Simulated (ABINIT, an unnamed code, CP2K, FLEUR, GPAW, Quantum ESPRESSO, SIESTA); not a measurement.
## Code comparison for BeTe (P6_3mc, 4 atoms in the cell)

Self-consistent single point.

```
BeTe
1.0
    3.99664     0.00000     0.00000
   -1.99832     3.46119     0.00000
    0.00000     0.00000     6.58677
Be Te
2 2
Direct
  0.66667   0.33333   0.50043
  0.33333   0.66667   0.00043
  0.66667   0.33333   0.87457
  0.33333   0.66667   0.37457
```

All programs got the same cell, k-point mesh and kind of occupations (some realise fixed ones as a very narrow smearing) (in the unnamed code's words: kpoints.mp_grid.grid = 10 10 5; scf.occupations.method = fixed); potentials, basis and cutoffs are each program's usual ones.

```
code                                                                                                                                      model  pressure (GPa)  largest force (eV/Å)  gap on the mesh (eV)  k-points           cutoff
----------------  -----------------------------------------------------------------------------------------------------------------------------  --------------  --------------------  --------------------  --------  ---------------
GPAW                                                                                      PBEsol, GPAW PAW datasets PBEsol (made by gpaw-setup)           -2.08                 0.011                 2.171        42           800 eV
unnamed                                                                                                         PBEsol, PAW files made with PBE           -1.98                 0.010                 2.169        42          default
SIESTA            GGA PBEsol, numerical atomic orbitals TZP, PseudoDojo PBEsol standard norm-conserving potentials (rewritten from UPF to PSML)           -3.65                 0.017                 2.350       260      grid 350 Ry
ABINIT                                                           PBEsol, norm-conserving pseudopotentials (PseudoDojo nc-sr-04 PBEsol standard)           -1.93                 0.011                 2.176        42            44 Ha
CP2K                                                                 PBEsol, GPW, DZVP-MOLOPT-SR-GTH basis, GTH-PBE potentials (GTH_POTENTIALS)           -0.62                 0.021                 2.220       252      grid 600 Ry
FLEUR                                                                           PBEsol, all-electron FLAPW (FLEUR), scalar-relativistic valence               –                 0.011                 2.174        42  Kmax 3.9 1/bohr
Quantum ESPRESSO                                                                             PBEsol, PSlibrary ultrasoft (PBE) pseudopotentials           -1.70                 0.011                 2.121        42            40 Ry
```

A dash marks a value that a program does not give, or that is left out as unsure.

Gaps are read on the mesh.

The spread over the programs that give each value: pressure within 3.03 GPa; largest force within 0.011 eV/Å; gap on the mesh within 0.229 eV.

The starting cell comes from a database of computed structures (which also holds hypothetical and non-ambient phases and stackings), without a prior relaxation at this level. On the unnamed code's run: Spin-orbit coupling is off.

Q: Why do the programs differ, and what cannot be compared?

A: Differences of this kind can come from the potentials, where these differ, and from what each basis and cutoff leave unconverged. The valence holds different numbers of electrons (GPAW 16, the unnamed code 36, SIESTA 40, ABINIT 40, CP2K 20, FLEUR 36, Quantum ESPRESSO 16). The zero of total energies and Fermi levels follows the potentials and each program's conventions, so they are not compared here. SIESTA and CP2K use small atom-centred bases, whose incompleteness enters pressures, forces and empty levels differently from a plane-wave cutoff. FLEUR treats all electrons, but the usual bases taken here (sphere radii, linearisation, local orbitals, empty states) were not tested for convergence, so the values are no reference for the others. The unnamed code's pressure is given at a fixed set of plane waves, as the other plane-wave codes print theirs. The programs reduce the same mesh by symmetry to different extents, which changes the work and not the result.

Keys are those of the unnamed code.
